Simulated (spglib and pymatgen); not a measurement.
Space group P2₁/c (No. 14); a = 8.576 Å, b = 5.351 Å, c = 11.666 Å, α = γ = 90.00°, β = 117.21°

| atom | site | symmetry | x | y | z |
|---|---|---|---|---|---|
| Lu | 4e | 1 | 0.1852 | 0.2613 | 0.2647 |
| Pt | 4e | 1 | 0.2709 | 0.7595 | 0.0430 |
| F | 4e | 1 | 0.7029 | 0.4368 | 0.0871 |
| F | 4e | 1 | 0.2774 | 0.4584 | 0.1380 |
| F | 4e | 1 | 0.2519 | 0.9475 | 0.1789 |
| F | 4e | 1 | 0.4751 | 0.2788 | 0.3575 |
| F | 4e | 1 | 0.2725 | 0.4296 | 0.4563 |
| F | 4e | 1 | 0.0171 | 0.7471 | 0.4483 |
| F | 4e | 1 | 0.0320 | 0.5882 | 0.2326 |

Problem. How many optical modes are there at Γ, of which symmetry, and which show in IR and Raman spectra?

Solution. Point group 2/m, 36 atoms in the primitive cell, 108 modes. Γ = 27Ag + 27Bg + 27Au + 27Bu. Acoustic: Au + 2Bu. IR active: 26Au + 25Bu. Raman active: 27Ag + 27Bg. Silent: none. (Labels as in phonopy's character tables, standard setting.)

The structure is the DFT-relaxed one (GGA, GGA+U or r2SCAN) of Materials Project entry mp-1211006. Worked out with spglib and pymatgen to 0.01 Å.
